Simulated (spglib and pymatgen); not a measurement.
# GdBe₁₃: one structure

```cif
data_Be104Gd8
_chemical_formula_sum 'Gd8 Be104'
_space_group_name_H-M_alt 'Fm-3c'
_space_group_IT_number 226
_space_group_name_Hall '-F 4a 2 3'
_cell_length_a 10.23403
_cell_length_b 10.23403
_cell_length_c 10.23403
_cell_angle_alpha 90.000
_cell_angle_beta 90.000
_cell_angle_gamma 90.000
loop_
_atom_site_label
_atom_site_type_symbol
_atom_site_symmetry_multiplicity
_atom_site_Wyckoff_symbol
_atom_site_fract_x
_atom_site_fract_y
_atom_site_fract_z
_atom_site_occupancy
Gd1 Gd 8 a 0.25000 0.25000 0.25000 1
Be1 Be 8 b 0.00000 0.00000 0.00000 1
Be2 Be 96 i 0.00000 0.17604 0.11347 1
```

**Question.** Which lines does a powder of this crystal give with Cu Kα radiation (λ = 1.54184 Å)?

**Answer.** Simulated powder pattern, Cu Kα, λ = 1.54184 Å (kinematic, ideal powder, no thermal factors, no anomalous dispersion; the 30 strongest lines at most, above 1 %, up to 2θ = 90°):

```tsv
2θ (°)	d (Å)	I/Imax (%)	hkl
17.33	5.117	88	(200)
24.60	3.618	100	(220)
30.25	2.954	45	(222)
35.07	2.559	23	(400)
39.37	2.288	73	(420)
43.31	2.089	62	(422)
50.44	1.809	13	(440)
52.93	1.730	2.3	(531)
53.74	1.706	23	(442)+(600)
56.90	1.618	26	(620)
59.96	1.543	16	(622)
62.92	1.477	7.4	(444)
65.80	1.419	17	(640)
68.63	1.368	28	(642)
74.12	1.279	3.6	(800)
76.80	1.241	20	(820)+(644)
79.46	1.206	12	(822)+(660)
82.10	1.174	7.4	(662)
84.72	1.144	7.2	(840)
87.32	1.117	12	(842)
89.93	1.091	4.9	(664)
```

Coordinates from mp-1194291 of the Materials Project (computed, not measured). Worked out with spglib and pymatgen to 0.01 Å.
